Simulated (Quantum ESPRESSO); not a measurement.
# Electric field gradients in Tl(BH)$_{6}$ (changed cell)

```xyz
26
Lattice="0.0000 5.2248 5.3847 5.3847 0.0000 5.3847 5.3847 5.2248 0.0000" Properties=species:S:1:pos:R:3 pbc="T T T"
Tl     8.0771     7.8372     8.0771
Tl     2.6924     2.6124     2.6924
B      9.3306     5.2248     6.2673
B      1.4389     5.2248     4.5022
B      1.4389     5.2248     6.2673
B      9.3306     5.2248     4.5022
B      6.2687     9.0078     5.3847
B      4.5008     1.4418     5.3847
B      6.2687     1.4418     5.3847
B      4.5008     9.0078     5.3847
B      5.3847     6.1080     9.3306
B      5.3847     4.3416     1.4389
B      5.3847     6.1080     1.4389
B      5.3847     4.3416     9.3306
H      2.4736     5.2248     6.8850
H      8.2959     5.2248     3.8845
H      8.2959     5.2248     6.8850
H      2.4736     5.2248     3.8845
H      6.8871     2.4746     5.3847
H      3.8823     7.9750     5.3847
H      6.8871     7.9750     5.3847
H      3.8823     2.4746     5.3847
H      5.3847     6.7196     2.4745
H      5.3847     3.7300     8.2950
H      5.3847     6.7196     8.2950
H      5.3847     3.7300     2.4745
```
The cell was made here from a computed Materials Project entry: strained by -2 % along the cube axis and by +1 % across it, atoms relaxed (PBE without dispersion, pw.x of a modified build of Quantum ESPRESSO, symmetry kept). The parent is Tl(BH)6 in Fm-3; whether this form has been observed was not checked. Stability against distortions was not tested.

Computed: field gradients by PBE PAW (JTH datasets; density from pw.x of Quantum ESPRESSO, gradients reconstructed from it by a script), 30 Ha, k-mesh 4×4×4 through Γ.

```tsv
site	site symmetry	Vzz (a.u.)	η_Q	∣C_Q∣ (MHz)
Tl (atoms 1, 2)	222	-0.072	0.06	–
B1 (atoms 3, 4, 5, 6)	m	-0.092	0.11	0.88 (¹¹B)
B2 (atoms 7, 8, 9, 10)	m	-0.099	0.09	0.94 (¹¹B)
B3 (atoms 11, 12, 13, 14)	m	-0.098	0.11	0.94 (¹¹B)
H1 (atoms 15, 16, 17, 18)	m	0.193	0.05	0.13 (²H)
H2 (atoms 19, 20, 21, 22)	m	0.193	0.04	0.13 (²H)
H3 (atoms 23, 24, 25, 26)	m	0.194	0.04	0.13 (²H)
```

Quadrupole moments taken as inputs (sizes, barn, from the tables of PySCF and pymatgen): ¹¹B 0.0406, ²H 0.00286.

Convention: |Vzz| is the largest principal value, η_Q = (Vxx − Vyy)/Vzz, |C_Q| = |eQVzz/h|. Cores are frozen. Against all-electron runs on small test molecules, this scheme's |Vzz| missed by +19 % on B, −3 to +1 % on H. Tl had no test against all-electron runs. Spin–orbit coupling is left out, a limit on Tl. Static lattice: thermal averaging is not included.
